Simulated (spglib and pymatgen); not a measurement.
Space group R-3, hexagonal axes (No. 148); a = 6.2433 Å, b = 6.2433 Å, c = 15.1765 Å, α = 90.00°, β = 90.00°, γ = 120.00°

| atom | site | symmetry | x | y | z |
|---|---|---|---|---|---|
| Ba | 6c | 3. | 0.0000 | 0.0000 | 0.2499 |
| Ce | 3b | -3. | 0.0000 | 0.0000 | 0.5000 |
| Pb | 3a | -3. | 0.0000 | 0.0000 | 0.0000 |
| O | 18f | 1 | 0.1162 | 0.3313 | 0.0829 |

### Question
List the strongest reflections for neutron radiation (λ = 1.5401 Å).

### Answer
Simulated powder pattern, neutron, λ = 1.5401 Å (kinematic, ideal powder, no thermal factors, coherent scattering alone; the 30 strongest lines at most, above 1 %, up to 2θ = 90°):

```json
[
 {"2θ (°)": "20.14", "d (Å)": "4.403", "I/Imax (%)": "27", "hkl": "(0 1 -1 2)"},
 {"2θ (°)": "28.56", "d (Å)": "3.122", "I/Imax (%)": "8.9", "hkl": "(1 1 -2 0)"},
 {"2θ (°)": "28.71", "d (Å)": "3.106", "I/Imax (%)": "12", "hkl": "(1 0 -1 4)"},
 {"2θ (°)": "33.70", "d (Å)": "2.657", "I/Imax (%)": "20", "hkl": "(2 -1 -1 3)+(1 1 -2 3)"},
 {"2θ (°)": "35.20", "d (Å)": "2.547", "I/Imax (%)": "30", "hkl": "(2 0 -2 2)"},
 {"2θ (°)": "35.45", "d (Å)": "2.529", "I/Imax (%)": "14", "hkl": "(0006)"},
 {"2θ (°)": "40.94", "d (Å)": "2.202", "I/Imax (%)": "100", "hkl": "(0 2 -2 4)"},
 {"2θ (°)": "44.69", "d (Å)": "2.025", "I/Imax (%)": "9.9", "hkl": "(3 -1 -2 1)+(2 1 -3 1)"},
 {"2θ (°)": "45.94", "d (Å)": "1.973", "I/Imax (%)": "8.7", "hkl": "(3 -2 -1 2)+(1 2 -3 2)"},
 {"2θ (°)": "46.14", "d (Å)": "1.965", "I/Imax (%)": "15", "hkl": "(2 -1 -1 6)+(1 1 -2 6)"},
 {"2θ (°)": "50.59", "d (Å)": "1.802", "I/Imax (%)": "11", "hkl": "(3 0 -3 0)"},
 {"2θ (°)": "50.68", "d (Å)": "1.799", "I/Imax (%)": "12", "hkl": "(3 -1 -2 4)+(2 1 -3 4)"},
 {"2θ (°)": "54.03", "d (Å)": "1.695", "I/Imax (%)": "7.7", "hkl": "(3 -2 -1 5)+(1 2 -3 5)"},
 {"2θ (°)": "59.12", "d (Å)": "1.561", "I/Imax (%)": "40", "hkl": "(2 2 -4 0)"},
 {"2θ (°)": "59.46", "d (Å)": "1.553", "I/Imax (%)": "54", "hkl": "(2 0 -2 8)"},
 {"2θ (°)": "62.13", "d (Å)": "1.492", "I/Imax (%)": "20", "hkl": "(1 3 -4 1)+(4 -3 -1 1)"},
 {"2θ (°)": "62.37", "d (Å)": "1.487", "I/Imax (%)": "6.0", "hkl": "(2 1 -3 7)+(3 -1 -2 7)"},
 {"2θ (°)": "62.53", "d (Å)": "1.484", "I/Imax (%)": "7.2", "hkl": "(1 1 -2 9)+(2 -1 -1 9)"},
 {"2θ (°)": "63.13", "d (Å)": "1.471", "I/Imax (%)": "11", "hkl": "(4 -1 -3 2)+(3 1 -4 2)"},
 {"2θ (°)": "67.26", "d (Å)": "1.390", "I/Imax (%)": "7.5", "hkl": "(1 2 -3 8)+(3 -2 -1 8)"},
 {"2θ (°)": "69.89", "d (Å)": "1.344", "I/Imax (%)": "17", "hkl": "(3 1 -4 5)+(4 -1 -3 5)"},
 {"2θ (°)": "70.86", "d (Å)": "1.328", "I/Imax (%)": "9.5", "hkl": "(4 -2 -2 6)+(2 2 -4 6)"},
 {"2θ (°)": "71.17", "d (Å)": "1.323", "I/Imax (%)": "9.6", "hkl": "(0 2 -2 10)"},
 {"2θ (°)": "74.42", "d (Å)": "1.273", "I/Imax (%)": "25", "hkl": "(4 0 -4 4)"},
 {"2θ (°)": "75.02", "d (Å)": "1.265", "I/Imax (%)": "15", "hkl": "(0 0 0 12)"},
 {"2θ (°)": "77.27", "d (Å)": "1.233", "I/Imax (%)": "15", "hkl": "(4 -3 -1 7)+(1 3 -4 7)"},
 {"2θ (°)": "81.48", "d (Å)": "1.180", "I/Imax (%)": "6.8", "hkl": "(1 4 -5 0)+(4 1 -5 0)"},
 {"2θ (°)": "81.56", "d (Å)": "1.179", "I/Imax (%)": "17", "hkl": "(3 2 -5 4)+(5 -2 -3 4)"},
 {"2θ (°)": "84.16", "d (Å)": "1.149", "I/Imax (%)": "18", "hkl": "(4 1 -5 3)+(1 4 -5 3)"},
 {"2θ (°)": "88.77", "d (Å)": "1.101", "I/Imax (%)": "21", "hkl": "(0 4 -4 8)"}
]
```

The structure is the DFT-relaxed one (GGA, GGA+U or r2SCAN) of Materials Project entry mp-1228392. By spglib and pymatgen, symprec 0.01 Å.
